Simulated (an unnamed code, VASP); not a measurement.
# AlCuAsCl in two plane-wave programs

Aim: how closely do two programs agree when they are given the same cell, functional and k mesh? Of the first pair: The structure shown is the start of the unnamed-code relaxation below; VASP solves that cell, so the two are compared at the walk's first step.

Program: the unnamed code. Level of theory: plane waves, with VASP 6.6.1 beside it; PBE. Results are calculated unless marked as measured.

### 1. Set-up

The cell holds 16 atoms: 4 Al, 4 As, 4 Cu and 4 Cl. Its edges and angles: a = 3.946 Å, b = 3.946 Å, c = 22.324 Å, α = 90.0°, β = 90.0°, γ = 90.0°. It derives from AlAs and CuCl. As first built, before any earlier steps moved the atoms or strained the cell (in the runner's words): kind superlattice; a AlAs; b CuCl; planes_each 8; in_plane_lattice_ang 5.5809. The structure's axis is c.

Structure file:

```cif
data_structure
_symmetry_space_group_name_H-M 'P 1'
_symmetry_Int_Tables_number 1
_cell_length_a 3.9463
_cell_length_b 3.9463
_cell_length_c 22.3236
_cell_angle_alpha 90.000
_cell_angle_beta 90.000
_cell_angle_gamma 90.000
_cell_volume 347.65
loop_
_atom_site_label
_atom_site_type_symbol
_atom_site_fract_x
_atom_site_fract_y
_atom_site_fract_z
_atom_site_occupancy
Al1 Al 0.00000 0.00000 0.00000 1
Al2 Al 0.50000 0.50000 0.12876 1
Al3 Al 0.00000 0.00000 0.25752 1
Al4 Al 0.50000 0.50000 0.38627 1
As5 As 0.50000 0.00000 0.06438 1
As6 As 0.00000 0.50000 0.19314 1
As7 As 0.50000 0.00000 0.32190 1
As8 As 0.00000 0.50000 0.45065 1
Cu9 Cu 0.00000 0.00000 0.51503 1
Cu10 Cu 0.50000 0.50000 0.63627 1
Cu11 Cu 0.00000 0.00000 0.75752 1
Cu12 Cu 0.50000 0.50000 0.87876 1
Cl13 Cl 0.50000 0.00000 0.57565 1
Cl14 Cl 0.00000 0.50000 0.69690 1
Cl15 Cl 0.50000 0.00000 0.81814 1
Cl16 Cl 0.00000 0.50000 0.93938 1
```

### 2. The unnamed code: relaxation, PBE

The unnamed code runs on its default PAW (the set named soft_2) files.

The two programs are compared at the cell with which this relaxation starts, whose forces are those of its first step.

input.yaml reads:

```yaml
crystal:
  lattice:
    - [3.9462922351, 0.0, 0.0]
    - [0.0, 3.9462922351, 0.0]
    - [0.0, 0.0, 22.3236]
  atoms:
    - { symbol: Al, position: [0.0, 0.0, 0.0] }
    - { symbol: As, position: [0.5, 0.0, 0.0643790652] }
    - { symbol: Al, position: [0.5, 0.5, 0.1287581304] }
    - { symbol: As, position: [0.0, 0.5, 0.1931371956] }
    - { symbol: Al, position: [0.0, 0.0, 0.2575162608] }
    - { symbol: As, position: [0.5, 0.0, 0.321895326] }
    - { symbol: Al, position: [0.5, 0.5, 0.3862743912] }
    - { symbol: As, position: [0.0, 0.5, 0.4506534564] }
    - { symbol: Cu, position: [0.0, 0.0, 0.5150325216], spin: 0.6 }
    - { symbol: Cl, position: [0.5, 0.0, 0.5756534564] }
    - { symbol: Cu, position: [0.5, 0.5, 0.6362743912], spin: 0.6 }
    - { symbol: Cl, position: [0.0, 0.5, 0.696895326] }
    - { symbol: Cu, position: [0.0, 0.0, 0.7575162608], spin: 0.6 }
    - { symbol: Cl, position: [0.5, 0.0, 0.8181371956] }
    - { symbol: Cu, position: [0.5, 0.5, 0.8787581304], spin: 0.6 }
    - { symbol: Cl, position: [0.0, 0.5, 0.9393790652] }
magnetization:
  spin_polarized: true
kpoints:
  mp_grid: { grid: [6, 6, 2] }
scf:
  occupations: { method: fermi_dirac, width: 0.02 }
  n_extra_bands: 16
hamiltonian:
  xc: pbe
  pseudopotentials: { kind: paw }
output:
  forces: true
relax:
  f_tol: 0.03
  max_steps: 40
  cell: { fix: [a, b, angles] }
```

The run is started by

```
> dft run input.yaml --threads 4 --pin off --max-ram 12288MiB --backend cpu --events-out ev --progress --plain --runs-dir out
```

Numbers of over 12 decimals in the logs are rounded to 6 here.

The log of the run:

```text
Warning: the band count 104 (scf.n_extra_bands) hosts the net moment |M| = 2.4000 μB (N_el = 176) but caps the reachable moment at 2·n_bands − N_el = 32.0000 μB, below the 108 bands that the automatic rule leaves for it — a moment growing past the seed, or the majority channel's smearing tail, pins there with fewer empty majority states than that count leaves; raise or omit scf.n_extra_bands unless the cap is intended
scf.n_extra_bands = 16 over 88 filled bands (N_el = 176.0): the run solves 104 bands
Engine: dft, aarch64-unknown-linux-gnu
Pseudopotentials: kind: paw
Pseudopotential: Al, paw, valence charge 3, recommended cutoff 420 eV (normal), Al.paw
Pseudopotential: As, paw, valence charge 15, recommended cutoff 420 eV (normal), As.paw
Pseudopotential: Cu, paw, valence charge 19, recommended cutoff 420 eV (normal), Cu.paw
Pseudopotential: Cl, paw, valence charge 7, recommended cutoff 420 eV (normal), Cl.paw
Functional definition: PBE
  parameter kappa = 0.804
  parameter beta = 0.066725
  exchange = pbe_x(kappa = kappa, mu = beta*pi^2/3)
  correlation = pbe_c(beta = beta)
Crystal: 16 atoms, lattice volume = 347.650 Å³
Basis set: ecut = 420 eV, 6851 PW (Γ), exchange–correlation on 54×54×300 points (8 copies of the dense FFT grid, shifted against one another)
Bands: 104, of which v1, the nominal top of the filled ones, is band 88 counted from 1 (87 counted from 0)
Symmetry: 4 space group operations
Space group: Pmm2 (ITA 25), of the structure as read, at distance tolerance 7.0e-5 Å
Magnetic group: BNS 25.57 (UNI 155), of the structure as read, at distance tolerance 7.0e-5 Å
k-points: 32 of 72
Non-local potential: Al, projectors of the file, l = 0: 2, l = 1: 2, l = 2: 1
Non-local potential: As, projectors of the file, l = 0: 2, l = 1: 2, l = 2: 3, l = 3: 1
Non-local potential: Cu, projectors of the file, l = 0: 3, l = 1: 2, l = 2: 3, l = 3: 1
Non-local potential: Cl, projectors of the file, l = 0: 2, l = 1: 2, l = 2: 2
PAW form: soft (Blöchl's): semilocal exchange-correlation on the pseudo side does not see the compensation charge
PAW one-centre angular grid: Al, 110 points (default); XC on 64 Gauss nodes
PAW one-centre angular grid: As, 590 points (default); XC on 64 Gauss nodes
PAW one-centre angular grid: Cu, 590 points (default); XC on 64 Gauss nodes
PAW one-centre angular grid: Cl, 110 points (default); XC on 64 Gauss nodes
Initial density: superposition of atomic densities (chi_scale 0.1, normalization cell, long waves of neutral atoms (reshape's long-wave potential 12.39 eV rms, cloud 2.23 Å wide))
Starting moments: Σ|m| = 2.4 μB on 4 of 16 sites
Initial wavefunctions: pseudopotential atomic-orbital guess
Functional: x = pbe(κ = 0.804, μ = 0.219515), c = pbe(β = 0.066725)
SCF iter   1: F=—  HF=-52404.178056 eV  |F-HF|=—  |Δ(HF+E_count)|=         —  Δρ=5.17e-2 (↑2.54e-2 ↓5.17e-2)  dr2=4.14e1  dr2_m=2.70e0  M=0.000 μB ∫|m|=0.317 μB  β_m=0.30  ethr=3.10e-3  ⟨swp⟩=6.5  Hψ=24781  notcnv=0  defer=2
preconditioner: auto → Resta (q_TF=auto, 2.436 Å⁻¹)  ε∞=7.4  [insulator: Δε(μ)=0.337 eV  Ē_g=8.037 eV  σ=0.020 eV  W_gap=1.00  n_scr=96 (ndim 8)  ℏωp=20.3 eV  f_vac=0.044  D(μ)=0.00/eV (n_scr^D=0)  ε∞_Penn≈7.4]
spin=Collinear: Resta preconditioning applied to the charge; magnetization (m = ρ↑ − ρ↓) channel mixes plain (no charge-response kernel on spin).
SCF iter   2: F=—  HF=-52400.142079 eV  |F-HF|=—  |Δ(HF+E_count)|=    4.04e0  Δρ=2.68e-2 (↑2.68e-2 ↓2.23e-2)  dr2=1.48e1  dr2_m=8.49e-1  M=0.532 μB ∫|m|=0.702 μB  β_m=0.30  ethr=3.10e-3  ⟨swp⟩=2.8  Hψ=10365  notcnv=0  defer=686
SCF iter   3: F=—  HF=-52399.201806 eV  |F-HF|=—  |Δ(HF+E_count)|=   9.40e-1  Δρ=2.70e-2 (↑1.50e-2 ↓2.70e-2)  dr2=8.02e0  dr2_m=8.84e-1  M=0.000 μB ∫|m|=0.223 μB  β_m=0.30  ethr=3.10e-3  ⟨swp⟩=3.0  Hψ=9903  notcnv=0  defer=556
SCF iter   4: F=—  HF=-52398.597067 eV  |F-HF|=—  |Δ(HF+E_count)|=   6.05e-1  Δρ=1.68e-2 (↑1.68e-2 ↓1.20e-2)  dr2=9.98e0  dr2_m=4.09e-1  M=0.088 μB ∫|m|=0.244 μB  β_m=0.30  ethr=3.10e-3  ⟨swp⟩=3.2  Hψ=9128  notcnv=0  defer=610
SCF iter   5: F=—  HF=-52398.284932 eV  |F-HF|=—  |Δ(HF+E_count)|=   3.12e-1  Δρ=1.27e-2 (↑1.27e-2 ↓8.01e-3)  dr2=1.86e0  dr2_m=2.44e-1  M=0.009 μB ∫|m|=0.164 μB  β_m=0.30  ethr=3.10e-3  ⟨swp⟩=2.5  Hψ=7953  notcnv=0  defer=523
SCF iter   6: F=—  HF=-52398.482786 eV  |F-HF|=—  |Δ(HF+E_count)|=   1.98e-1  Δρ=9.91e-3 (↑6.92e-3 ↓9.91e-3)  dr2=5.88e0  dr2_m=1.43e-1  M=-0.000 μB ∫|m|=0.109 μB  β_m=0.30  ethr=1.05e-3  ⟨swp⟩=3.5  Hψ=10583  notcnv=0  defer=555
SCF iter   7: F=—  HF=-52398.207564 eV  |F-HF|=—  |Δ(HF+E_count)|=   2.75e-1  Δρ=6.12e-3 (↑5.10e-3 ↓6.12e-3)  dr2=1.27e0  dr2_m=6.72e-2  M=0.057 μB ∫|m|=0.133 μB  β_m=0.30  ethr=1.05e-3  ⟨swp⟩=2.4  Hψ=7825  notcnv=0  defer=619
[...]
spin=Collinear: Kerker preconditioning applied to the charge; magnetization (m = ρ↑ − ρ↓) channel mixes plain (no charge-response kernel on spin).
SCF iter   2: F=—  HF=-52398.492961 eV  |F-HF|=—  |Δ(HF+E_count)|=   1.84e-3  Δρ=6.83e-5 (↑6.83e-5 ↓6.83e-5)  dr2=1.82e-6  dr2_m=8.58e-10  M=0.099 μB ∫|m|=0.274 μB  β_m=0.58  ethr=2.28e-9  ⟨swp⟩=2.0  Hψ=12155  notcnv=0
[...]
SCF iter  15: F=—  HF=-52398.494581 eV  |F-HF|=—  |Δ(HF+E_count)|=  9.82e-10  Δρ=1.90e-7 (↑1.12e-7 ↓1.90e-7)  dr2=1.57e-9  dr2_m=9.34e-12  M=0.099 μB ∫|m|=0.274 μB  β_m=0.43  ethr=1.92e-12  ⟨swp⟩=2.0  Hψ=9321  notcnv=0
SCF iter  16: F=—  HF=-52398.494581 eV  |F-HF|=—  |Δ(HF+E_count)|=  4.51e-10  Δρ=1.18e-7 (↑9.36e-8 ↓1.18e-7)  dr2=6.38e-10  dr2_m=2.79e-12  M=0.099 μB ∫|m|=0.274 μB  β_m=0.36  ethr=1.00e-12  ⟨swp⟩=1.3  Hψ=6676  notcnv=0
SCF iter  17: F=-52398.494581 eV  HF=-52398.494581 eV  |F-HF|=1.02e-10  |Δ(HF+E_count)|=  3.20e-10  Δρ=3.04e-8 (↑2.96e-8 ↓3.04e-8)  dr2=1.47e-10  dr2_m=3.47e-13  M=0.099 μB ∫|m|=0.274 μB  ethr=1.00e-12  ⟨swp⟩=2.2  Hψ=19149  notcnv=0
the net moment that the starting moments add up to was not kept: the SCF closed with a net magnetisation of 9.8e-2 μB in size, at most 0.1 of the 2.4 μB that the starting moments add up to as vectors. Its absolute magnetisation is 2.8e-1 μB, where they sum to 2.4 μB in size (4 sites): that figure counts also what cancels out within the cell.
SCF 8 converged in 17 iterations: F = -52398.494581 eV  dr2 = 1.47e-10
relax step   8: F+E_penalty+E_count = -52398.49458131 eV  Δ(F+E_penalty+E_count) = -1.158e-3 eV  max|allowed force component| = 2.507e-2 eV/Å  Δτ_max = 0.0000 Å  P = +1.042 GPa  Ω = 352.501 Å³  fix = [a, b, alpha, beta, gamma]  reactions: a +1.353, b +1.782 GPa  stress off target by 8.82e-3 GPa on what of the cell is left free  SCF on the basis re-selected at this cell (its energy is not comparable with the rows above)  (17 SCF iters)
basis re-selected at this cell: Δ(F+E_penalty+E_count) = -1.158e-3 eV, ΔP = +0.000 GPa vs the last step (what re-selecting the basis moved, of the pressure what is left beyond the Pulay correction that the steps carried, after the strain that the cell walked since its last selection, with what the two solves' SCF thresholds leave and, on support functions, any second-order correction that the steps lacked; it is no measure of the basis error at this ecutwfc). The dense FFT grid was sized anew with the basis: this SCF ran on 27×27×160 points, the steps before it on 27×27×150, so part of this shift can come from that change (see relax.cell in the input reference). [rest of the remark cut]
SCF converged after 17 iterations
Magnetization: 0.0987 μB (88.0493 up, 87.9507 down)
Absolute magnetization: 0.2734 μB (∫|ρ↑−ρ↓|, with the PAW one-centre terms)
Spin contamination: 0.0500 ħ² per cell (⟨S²⟩ above its minimum at these occupations)
Per-site moments (μB) at R_I (Å): [(-0.019960, 1.000523), (-0.00313012, 1.000523), (-0.000447214, 1.002301), (-0.00110233, 1.002301), (0.000936799, 1.001583), (0.00314069, 1.001583), (-0.000299718, 1.003027), (0.034272, 0.963768), (0.067179, 0.963768), (0.000987711, 0.924036), (0.00417918, 0.924036), (9.211744134635844e-5, 0.927665), (-0.000265322, 0.927665), (-0.000909206, 0.931209), (0.000180794, 0.931209), (-0.010015, 1.003723)]
Free energy (F): -52398.494581 eV
Harris-Foulkes:  -52398.494581 eV  (|F-HF|=1.02e-10)
Internal energy: -52398.488778 eV  (E = F + TS)
E sigma→0 (E₀):  -52398.491680 eV
Entropy (-TS):   -0.005803 eV (-0.363 meV/atom)
Fermi energy:    7.361922 eV
--- Per-component energies (eV) ---
  E_band       = -3228.321570
  E_kinetic    = 2348.987393
  E_local      = -43938.050847  (includes V_loc(G=0)·N_el)
  E_nonlocal   = -904.682113
  E_hartree    = 20807.355982
  E_xc         = -1250.709764
  E_vxc        = -1367.515966  (∫ρ·V_xc dr)
  E_paw        = -18553.435173  (= ΣΔE_a)
  E_vpaw       = -981.773100  (= ΣTr[D̂ρ^β])
  E_aug_tail   = 0.001447  (compensation charges beyond the density's cutoff)
  E_ewald      = -10907.955704
  E_smearing   = -0.005803  (= −TS)
  E_closure    = -0.000000  (closes the sum)
  Σ components = -52398.494581   (vs F -52398.494581, Δ=0.00e0)
--- Forces (eV/Å), atoms counted from 1 ---
  atom   1  Al     0.00000000     0.00000000     0.00193605
  atom   2  As     0.00000000     0.00000000    -0.00170495
  atom   3  Al     0.00000000     0.00000000    -0.01855484
  atom   4  As     0.00000000     0.00000000     0.00890568
  atom   5  Al     0.00000000     0.00000000    -0.00408015
  atom   6  As     0.00000000     0.00000000     0.00787401
  atom   7  Al     0.00000000     0.00000000    -0.00913305
  atom   8  As     0.00000000     0.00000000    -0.02506363
  atom   9  Cu     0.00000000     0.00000000     0.01082060
  atom  10  Cl     0.00000000     0.00000000     0.01805605
  atom  11  Cu     0.00000000     0.00000000    -0.00191109
  atom  12  Cl     0.00000000     0.00000000     0.00168472
  atom  13  Cu     0.00000000     0.00000000    -0.00345539
  atom  14  Cl     0.00000000     0.00000000     0.00237707
  atom  15  Cu     0.00000000     0.00000000    -0.00441360
  atom  16  Cl     0.00000000     0.00000000     0.01668524
  max |Σ_I F_I| component: 2.27e-5 eV/Å
--- Stress (GPa, compression-positive) ---
        1.353109       0.000000       0.000000
        0.000000       1.781974       0.000000
        0.000000       0.000000      -0.008815
  P = ⅓ Tr σ = 1.0421 GPa (10.421 kbar)
--- Relaxed structure (7 steps of the walk, 7 accepted, 1 SCFs on fresh bases) ---
  F+E_penalty+E_count = -52398.49458131 eV   max|allowed force component| = 2.507e-2 eV/Å   (the final SCF, on the basis selected at the relaxed cell)
  cell:  # Å, volume = 352.5013 Å³
    - [3.9462922351, 0.0, 0.0]
    - [0.0, 3.9462922351, 0.0]
    - [0.0, 0.0, 22.635094]
  atoms:
    - { symbol: Al, position: [0.0, 0.0, 0.00109293] }
    - { symbol: As, position: [0.5, 0.0, 0.063412] }
    - { symbol: Al, position: [0.5, 0.5, 0.131375] }
    - { symbol: As, position: [0.0, 0.5, 0.194021] }
    - { symbol: Al, position: [0.0, 0.0, 0.261396] }
    - { symbol: As, position: [0.5, 0.0, 0.323911] }
    - { symbol: Al, position: [0.5, 0.5, 0.391110] }
    - { symbol: As, position: [0.0, 0.5, 0.453890] }
    - { symbol: Cu, position: [0.0, 0.0, 0.509167] }
    - { symbol: Cl, position: [0.5, 0.0, 0.584936] }
    - { symbol: Cu, position: [0.5, 0.5, 0.631789] }
    - { symbol: Cl, position: [0.0, 0.5, 0.701439] }
    - { symbol: Cu, position: [0.0, 0.0, 0.749107] }
    - { symbol: Cl, position: [0.5, 0.0, 0.818486] }
    - { symbol: Cu, position: [0.5, 0.5, 0.866940] }
    - { symbol: Cl, position: [0.0, 0.5, 0.938186] }
```

It took 20 min on 4 threads of Arm Neoverse V1, shared host; peak memory 2 GiB.

Reading the cycles: dr2 is the Hartree energy of the density residual (eV), the measure of convergence; HF is the Harris–Foulkes estimate of the energy, which meets the free energy F at convergence.

(Part 1 of 3 ends here.)

[Lines on the potential files, build, host, timing and source positions are cut from VASP's logs without a mark.]

[Logs are printed without paths, hosts, clocks, repeated set-up lines and the standing remarks that a program may print on its own settings, such as how far it seeks lower states.]

[Hosts, paths, dates, database ids (printed as entryN), source tags and the programs' standing remarks are cut or masked in the printed files.]

[VASP runs that did not converge can be left out without a line of their own.]
